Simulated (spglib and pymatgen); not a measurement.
Space group P4/nmm, origin choice 1 (No. 129); a = 4.291 Å, b = 4.291 Å, c = 6.550 Å, α = 90.00°, β = 90.00°, γ = 90.00°

```csv
atom,site,symmetry,x,y,z
Nd,2c,4mm,0.5000,0.0000,0.3051
Co,2a,-4m2,0.0000,0.0000,0.0000
Ge,2c,4mm,0.0000,0.5000,0.1897
```

All Ge atoms are moved by 0.15 Å along [110], the rest is kept.

**Question.** Give the symmetry of the changed crystal and its independent sites.

**Answer.** Orthorhombic, point group mm2 (order 4, from 16), Pearson symbol oS12. Sites in one of the equivalent settings:

Space group Aem2 (No. 39); a = 6.550 Å, b = 6.068 Å, c = 6.068 Å, α = 90.00°, β = 90.00°, γ = 90.00°

| atom | site | symmetry | x | y | z |
|---|---|---|---|---|---|
| Nd | 4c | .m. | 0.3051 | 0.2500 | 0.2500 |
| Co | 4a | ..2 | 0.0000 | 0.0000 | 0.0000 |
| Ge | 4c | .m. | 0.1897 | 0.2500 | 0.7747 |

Structure: Materials Project mp-20531, relaxed with DFT. By spglib and pymatgen, symprec 0.01 Å.
